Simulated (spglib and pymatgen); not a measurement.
Total pair distribution g(r) of the ideal crystal, all pairs weighted alike, broadened by a Gaussian of σ = 0.08 Å:

| r (Å) | g(r) |
|---|---|
| 1.6 | 0.00 |
| 1.7 | 0.01 |
| 1.8 | 0.20 |
| 1.9 | 0.78 |
| 2.0 | 0.85 |
| 2.1 | 1.55 |
| 2.2 | 2.79 |
| 2.3 | 2.25 |
| 2.4 | 0.91 |
| 2.5 | 0.35 |
| 2.6 | 1.10 |
| 2.7 | 1.51 |
| 2.8 | 1.31 |
| 2.9 | 1.07 |
| 3.0 | 0.57 |
| 3.1 | 0.44 |
| 3.2 | 0.55 |
| 3.3 | 0.40 |
| 3.4 | 0.75 |
| 3.5 | 1.44 |
| 3.6 | 1.11 |
| 3.7 | 0.65 |
| 3.8 | 0.55 |
| 3.9 | 1.01 |
| 4.0 | 1.54 |
| 4.1 | 1.68 |
| 4.2 | 1.46 |
| 4.3 | 1.56 |
| 4.4 | 1.49 |
| 4.5 | 1.53 |
| 4.6 | 1.05 |
| 4.7 | 0.72 |
| 4.8 | 0.59 |
| 4.9 | 0.33 |
| 5.0 | 0.20 |
| 5.1 | 0.33 |
| 5.2 | 0.74 |
| 5.3 | 1.15 |
| 5.4 | 1.30 |
| 5.5 | 1.14 |
| 5.6 | 1.14 |
| 5.7 | 1.38 |
| 5.8 | 1.12 |
| 5.9 | 0.70 |
| 6.0 | 0.72 |

Task: To which candidate does the pair distribution belong?
A. TmFeO3, Pnma (No. 62), a = 5.6118 Å, b = 7.6727 Å, c = 5.2725 Å, α = β = γ = 90.00°
B. TmCoO3, Pnma (No. 62), a = 5.7088 Å, b = 7.3609 Å, c = 5.1361 Å, α = β = γ = 90.00°
C. Tm6ReO12, R-3, hexagonal axes (No. 148), a = b = 9.6158 Å, c = 9.1273 Å, α = β = 90.00°, γ = 120.00°
D. Tm2ReC2, Pnma (No. 62), a = 6.5167 Å, b = 5.0364 Å, c = 9.7290 Å, α = β = γ = 90.00°

Result: C, Tm6ReO12, R-3, hexagonal axes (No. 148), a = b = 9.6158 Å, c = 9.1273 Å, α = β = 90.00°, γ = 120.00°

Other candidates: TmCoO3, DFT-relaxed, Materials Project mp-561954; TmFeO3, DFT-relaxed, Materials Project mp-20651; Tm2ReC2, DFT-relaxed, Materials Project mp-1105554.

Structure: Materials Project mp-10342, relaxed with DFT. (spglib and pymatgen; tolerance 0.01 Å.)
